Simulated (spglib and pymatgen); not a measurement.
```yaml
crystal:
  lattice:
    - [4.55698, 0.00000, 0.00000]
    - [0.00000, 12.65470, 0.00000]
    - [-2.58976, 0.00000, 6.69686]
  atoms:
    - { symbol: Ce, position: [0.33850, 0.06440, 0.19790] }
    - { symbol: Ce, position: [0.66150, 0.93560, 0.80210] }
    - { symbol: Ce, position: [0.66150, 0.56440, 0.30210] }
    - { symbol: Ce, position: [0.33850, 0.43560, 0.69790] }
    - { symbol: H, position: [0.28690, 0.84650, 0.02360] }
    - { symbol: H, position: [0.71310, 0.15350, 0.97640] }
    - { symbol: H, position: [0.71310, 0.34650, 0.47640] }
    - { symbol: H, position: [0.28690, 0.65350, 0.52360] }
    - { symbol: S, position: [0.09610, 0.14610, 0.61210] }
    - { symbol: S, position: [0.90390, 0.85390, 0.38790] }
    - { symbol: S, position: [0.90390, 0.64610, 0.88790] }
    - { symbol: S, position: [0.09610, 0.35390, 0.11210] }
    - { symbol: O, position: [0.02850, 0.09710, 0.78060] }
    - { symbol: O, position: [0.97150, 0.90290, 0.21940] }
    - { symbol: O, position: [0.97150, 0.59710, 0.71940] }
    - { symbol: O, position: [0.02850, 0.40290, 0.28060] }
    - { symbol: O, position: [0.80710, 0.16530, 0.43850] }
    - { symbol: O, position: [0.19290, 0.83470, 0.56150] }
    - { symbol: O, position: [0.19290, 0.66530, 0.06150] }
    - { symbol: O, position: [0.80710, 0.33470, 0.93850] }
    - { symbol: O, position: [0.30550, 0.07060, 0.55230] }
    - { symbol: O, position: [0.69450, 0.92940, 0.44770] }
    - { symbol: O, position: [0.69450, 0.57060, 0.94770] }
    - { symbol: O, position: [0.30550, 0.42940, 0.05230] }
    - { symbol: O, position: [0.26900, 0.24630, 0.67970] }
    - { symbol: O, position: [0.73100, 0.75370, 0.32030] }
    - { symbol: O, position: [0.73100, 0.74630, 0.82030] }
    - { symbol: O, position: [0.26900, 0.25370, 0.17970] }
    - { symbol: O, position: [0.26270, 0.91590, 0.95870] }
    - { symbol: O, position: [0.73730, 0.08410, 0.04130] }
    - { symbol: O, position: [0.73730, 0.41590, 0.54130] }
    - { symbol: O, position: [0.26270, 0.58410, 0.45870] }
```

Question: Reduce this cell to its standard setting and name the space group.

Answer: Monoclinic, point group 2/m, Pearson symbol mP32; the primitive cell holds 32 atoms. Sites, in one of the equivalent choices of origin:

Space group P2₁/c (No. 14); a = 4.5570 Å, b = 12.6547 Å, c = 7.1802 Å, α = 90.00°, β = 111.14°, γ = 90.00°

| atom | site | symmetry | x | y | z |
|---|---|---|---|---|---|
| Ce | 4e | 1 | 0.3385 | 0.0644 | 0.1979 |
| H | 4e | 1 | 0.2869 | 0.8465 | 0.0236 |
| S | 4e | 1 | 0.0961 | 0.3539 | 0.1121 |
| O | 4e | 1 | 0.0285 | 0.4029 | 0.2806 |
| O | 4e | 1 | 0.1929 | 0.6653 | 0.0615 |
| O | 4e | 1 | 0.3055 | 0.4294 | 0.0523 |
| O | 4e | 1 | 0.2690 | 0.2537 | 0.1797 |
| O | 4e | 1 | 0.7373 | 0.0841 | 0.0413 |

The structure is the DFT-relaxed one (GGA, GGA+U or r2SCAN) of Materials Project entry mp-510452. Analysis: spglib and pymatgen, 0.01 Å.
